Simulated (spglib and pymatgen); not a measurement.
# Ce3Al in Pm-3m

Space group Pm-3m (No. 221); a = b = c = 4.734 Å, α = β = γ = 90.00°

```csv
atom,site,symmetry,x,y,z
Ce,3c,4/mm.m,0.0000,0.5000,0.5000
Al,1a,m-3m,0.0000,0.0000,0.0000
```

**Question.** What layers does a cut along (211) meet, and what is the surface unit cell?

**Answer.** Surface mesh 6.695 Å × 8.200 Å, angle 90.0°, area 54.90 Å². The stacking repeats (up to a lateral shift) every 1.933 Å. Layers (atoms within 0.1 Å grouped), per mesh:

| layer | height (Å) | atoms | gap to next (Å) |
|---|---|---|---|
| 1 | 0.00 | Ce Al | 0.97 |
| 2 | 0.97 | Ce2 | 0.97 |

Structure: Materials Project mp-2413, relaxed with DFT. (spglib and pymatgen; tolerance 0.01 Å.)
